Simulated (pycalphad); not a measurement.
Source of the numbers: pycalphad with the COST 507 light-alloy database (1999); pressure 1 atm. No gas phase is included, though pure Ti would boil below 3650 K. These are 1990s assessments: newer ones move some temperatures and phases. Phase fractions are per mole of atoms.

Q: Give the equilibrium state of W-1.8Ti (at.%) at 3650 K.

A: bcc, fraction 0.526, with 0.78 Ti at.%; liquid, fraction 0.474, with 2.9 Ti at.%.
